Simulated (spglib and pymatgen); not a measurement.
Given:

```
CELL_PARAMETERS angstrom
      8.18898     0.00000     0.00000
      0.00000     5.08911     0.00000
     -5.52651     0.00000    10.98914
ATOMIC_POSITIONS crystal
  Cu 0.17154 0.13242 0.74976
  Cu 0.82846 0.86758 0.25024
  Cu 0.82846 0.63242 0.75024
  Cu 0.17154 0.36758 0.24976
  Te 0.41588 0.79082 0.85593
  Te 0.58412 0.20918 0.14407
  Te 0.58412 0.29082 0.64407
  Te 0.41588 0.70918 0.35593
  Te 0.73031 0.97480 0.85947
  Te 0.26969 0.02520 0.14053
  Te 0.26969 0.47480 0.64053
  Te 0.73031 0.52520 0.35947
  Cl 0.91477 0.88856 0.62723
  Cl 0.08523 0.11144 0.37277
  Cl 0.08523 0.38856 0.87277
  Cl 0.91477 0.61144 0.12723
```

Q: Determine the space group and list the independent atoms.

A: Monoclinic, point group 2/m, Pearson symbol mP16; the primitive cell holds 16 atoms. Sites, in one of the equivalent choices of origin:

Space group P2₁/c (No. 14); a = 8.1890 Å, b = 5.0891 Å, c = 12.3006 Å, α = γ = 90.00°, β = 116.70°

| atom | site | symmetry | x | y | z |
|---|---|---|---|---|---|
| Cu | 4e | 1 | 0.1715 | 0.3676 | 0.2498 |
| Te | 4e | 1 | 0.5841 | 0.2092 | 0.1441 |
| Te | 4e | 1 | 0.2697 | 0.0252 | 0.1405 |
| Cl | 4e | 1 | 0.0852 | 0.1114 | 0.3728 |

Coordinates from mp-30971 of the Materials Project (computed, not measured). Worked out with spglib and pymatgen to 0.01 Å.
